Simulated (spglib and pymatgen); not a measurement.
Space group C2/m (No. 12); a = 12.6035 Å, b = 3.4424 Å, c = 6.0935 Å, α = 90.00°, β = 118.62°, γ = 90.00°

```csv
atom,site,symmetry,x,y,z
V,2a,2/m,0.0000,0.0000,0.0000
Cr,4i,m,0.2591,0.0000,0.2730
S,4i,m,0.1265,0.0000,0.4494
S,4i,m,0.3675,0.0000,0.0288
```

### Question
Decompose the zone-centre vibrations into irreducible representations and say which are IR or Raman active.

### Answer
Point group 2/m, 7 atoms in the primitive cell, 21 modes. Γ = 6Ag + 3Bg + 4Au + 8Bu. Acoustic: Au + 2Bu. IR active: 3Au + 6Bu. Raman active: 6Ag + 3Bg. Silent: none. (Labels as in phonopy's character tables, standard setting.)

Coordinates from mp-1025224 of the Materials Project (computed, not measured). Worked out with spglib and pymatgen to 0.01 Å.
